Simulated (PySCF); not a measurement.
Gas-phase reaction: GeCl3 + 3 H ⇌ GeHCl + 2 HCl

Method: PySCF energies (xtb for GFN2) plus ideal-gas RRHO corrections (1 bar). † marks an energy on the PBE0/def2-TZVP geometry and frequencies; other levels use their own. MP2 freezes the core. 6-31G* has spherical d functions here. Open shells (unrestricted): GeCl3 (multiplicity 2), H (multiplicity 2); the rest are closed-shell singlets. GFN2 has no spin-polarisation term. B3LYP is the form with VWN-RPA correlation. Ge: all electrons, no relativistic terms. GeCl3, GeHCl: computed as isolated molecules; such fragments, hydroxides, amides, oligomers or adducts are transient or little studied in the gas. MP2 isn't extrapolated to the basis-set limit; its ΔH°(298 K) is -464.3 kJ in def2-SVP and -485.2 kJ in def2-TZVPP. The harmonic model lacks anharmonicity and excited electronic states, which grow with temperature; levels with a mode under 35 cm⁻¹ are left out.

```tsv
level	ΔE electronic, kJ	ΔH°(298 K), kJ	ΔS°(298 K), J/K	ΔG°(600 K), kJ
B3LYP/6-31G*	-569	-533	-44	-502
BLYP/def2-TZVP†	-587	-551	-42	-521
GFN2-xTB	-667	-639	-53	-603
HF/def2-TZVP†	-407	-371	-42	-341
MP2/def2-SVP†	-501	-464	-42	-435
MP2/def2-TZVPP†	-522	-485	-42	-456
PBE/def2-SVP	-521	-487	-45	-455
PBE0/def2-QZVP†	-544	-508	-42	-478
LDA/def2-TZVP†	-582	-546	-42	-516
```
ΔH° is lowest at GFN2-xTB and highest at HF/def2-TZVP†. No reference value is set beside these.
